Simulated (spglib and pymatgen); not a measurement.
Total pair distribution g(r) of the ideal crystal, all pairs weighted alike, broadened by a Gaussian of σ = 0.08 Å:

(r (Å), g(r)): (2.5, 0.00); (2.6, 0.02); (2.7, 0.39); (2.8, 2.37); (2.9, 5.02); (3.0, 4.53); (3.1, 1.32); (3.2, 0.21); (3.3, 1.15); (3.4, 2.43); (3.5, 1.25); (3.6, 0.35); (3.7, 0.29); (3.8, 1.11); (3.9, 1.59); (4.0, 1.14); (4.1, 0.91); (4.2, 0.64); (4.3, 0.12); (4.4, 0.00); (4.5, 0.00); (4.6, 0.03); (4.7, 0.46); (4.8, 1.70); (4.9, 1.57); (5.0, 0.37); (5.1, 0.08); (5.2, 0.41); (5.3, 0.91); (5.4, 1.13); (5.5, 2.52); (5.6, 3.54); (5.7, 2.26); (5.8, 0.63); (5.9, 0.42); (6.0, 0.54)

Question: Which structure gives this pair distribution?
A) Sm2CdRh2, P4/mbm (No. 127), a = b = 7.5315 Å, c = 3.8491 Å, α = β = γ = 90.00°
B) SmBRh3, Pm-3m (No. 221), a = b = c = 4.2088 Å, α = β = γ = 90.00°
C) SmSnRh, P-62m (No. 189), a = b = 7.5011 Å, c = 4.0183 Å, α = β = 90.00°, γ = 120.00°
D) SmInRh, P-62m (No. 189), a = b = 7.5312 Å, c = 4.0077 Å, α = β = 90.00°, γ = 120.00°

Answer: A, Sm2CdRh2, P4/mbm (No. 127), a = b = 7.5315 Å, c = 3.8491 Å, α = β = γ = 90.00°

Other candidates: SmBRh3, DFT-relaxed, Materials Project mp-4982; SmSnRh, DFT-relaxed, Materials Project mp-1080129; SmInRh, DFT-relaxed, Materials Project mp-20789.

Coordinates from mp-1206219 of the Materials Project (computed, not measured). (spglib and pymatgen; tolerance 0.01 Å.)
